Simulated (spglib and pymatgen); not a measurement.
## Li8CeO6: a form to analyse

A powder of Li$_{8}$CeO$_{6}$ is trigonal.

Simulated powder pattern, Ag Kα, λ = 0.560885 Å (kinematic, ideal powder, no thermal factors, no anomalous dispersion; the 18 strongest lines at most, above 1 %, up to 2θ = 30°):

```json
[
 {"2θ (°)": "6.02", "I/Imax (%)": "38"},
 {"2θ (°)": "6.96", "I/Imax (%)": "100"},
 {"2θ (°)": "7.78", "I/Imax (%)": "86"},
 {"2θ (°)": "10.44", "I/Imax (%)": "34"},
 {"2θ (°)": "12.06", "I/Imax (%)": "30"},
 {"2θ (°)": "13.04", "I/Imax (%)": "75"},
 {"2θ (°)": "13.51", "I/Imax (%)": "20"},
 {"2θ (°)": "13.95", "I/Imax (%)": "16"},
 {"2θ (°)": "15.60", "I/Imax (%)": "14"},
 {"2θ (°)": "16.73", "I/Imax (%)": "46"},
 {"2θ (°)": "17.82", "I/Imax (%)": "18"},
 {"2θ (°)": "18.16", "I/Imax (%)": "19"},
 {"2θ (°)": "19.47", "I/Imax (%)": "14"},
 {"2θ (°)": "20.10", "I/Imax (%)": "24"},
 {"2θ (°)": "20.39", "I/Imax (%)": "14"},
 {"2θ (°)": "21.54", "I/Imax (%)": "14"},
 {"2θ (°)": "24.04", "I/Imax (%)": "12"},
 {"2θ (°)": "26.26", "I/Imax (%)": "18"}
]
```

Q: Index the lines and give the lattice centring and cell parameters.

A: Centring R, a = b = 5.5673 Å, c = 16.0345 Å, α = β = 90.00°, γ = 120.00°. Lines: 6.02° (0003), 6.96° (1 0 -1 1), 7.78° (0 1 -1 2), 10.44° (1 0 -1 4), 12.06° (0 1 -1 5), 13.04° (1 1 -2 3)+(2 -1 -1 3), 13.51° (0 2 -2 1), 13.95° (2 0 -2 2), 15.60° (0 2 -2 4), 16.73° (1 1 -2 6)+(2 -1 -1 6), 17.82° (2 1 -3 1)+(3 -1 -2 1), 18.16° (1 2 -3 2)+(3 -2 -1 2), 19.47° (3 -1 -2 4)+(2 1 -3 4), 20.10° (3 0 -3 0), 20.39° (1 2 -3 5)+(3 -2 -1 5), 21.54° (2 -1 -1 9)+(1 1 -2 9), 24.04° (4 -2 -2 3)+(2 2 -4 3), 26.26° (4 -2 -2 6)+(2 2 -4 6). The structure behind the pattern has space group R-3, hexagonal axes (No. 148); the lines alone need not fix it.

The structure is the DFT-relaxed one (GGA, GGA+U or r2SCAN) of Materials Project entry mp-8611. Analysis: spglib and pymatgen, 0.01 Å.
